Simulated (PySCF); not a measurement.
Gas-phase reaction: H2SiNH + 4 NH2 → NH3 + Si(NH2)4

Energies from PySCF (xtb for GFN2), thermal terms from the rigid-rotor harmonic-oscillator model, ideal gas at 1 bar. † marks an energy on the PBE0/def2-TZVP geometry and frequencies; other levels use their own. 6-31G* has spherical d functions here. Open shells (unrestricted): NH2 (multiplicity 2); the rest are closed-shell singlets. GFN2 has no spin-polarisation term. B3LYP is the form with VWN-RPA correlation. H2SiNH, Si(NH2)4: computed as isolated molecules; such fragments, hydroxides, amides, oligomers or adducts are transient or little studied in the gas.

M06-2X/def2-TZVP† gives ΔH°(298 K) = -1362 kJ.

**Question.** What do GFN2-xTB, ωB97X-V/def2-TZVP†, B3LYP/6-31G* give?

**Answer.** GFN2-xTB: -1410 kJ; ωB97X-V/def2-TZVP†: -1321 kJ; B3LYP/6-31G*: -1204 kJ. For scale, ΔH°(298 K) is -1362 kJ at this level, -1332 kJ at ωB97M-V/def2-TZVP†, and runs from -1548 to -956 kJ over the 18 levels computed.
